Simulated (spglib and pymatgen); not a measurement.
CoAsS: cubic, a = 5.5575 Å, b = 5.5575 Å, c = 5.5575 Å, α = 90.00°, β = 90.00°, γ = 90.00°.

Question: Give the spacings of the planes (321) and (2 -1 3) and the angle between them.

Answer: d(321) = 1.485 Å, d(2 -1 3) = 1.485 Å, angle between normals 60.0°; both lie in the zone [1 -1 -1].

Question: Give the spacings of the planes (021) and (2 -1 0) and the angle between them.

Answer: d(021) = 2.485 Å, d(2 -1 0) = 2.485 Å, angle between normals 113.6°; both lie in the zone [1 2 -4].

Question: Give the spacings of the planes (2 3 -2) and (2 3 -1) and the angle between them.

Answer: d(2 3 -2) = 1.348 Å, d(2 3 -1) = 1.485 Å, angle between normals 13.5°; both lie in the zone [3 -2 0].

Coordinates from mp-16363 of the Materials Project (computed, not measured). Worked out with spglib and pymatgen to 0.01 Å.
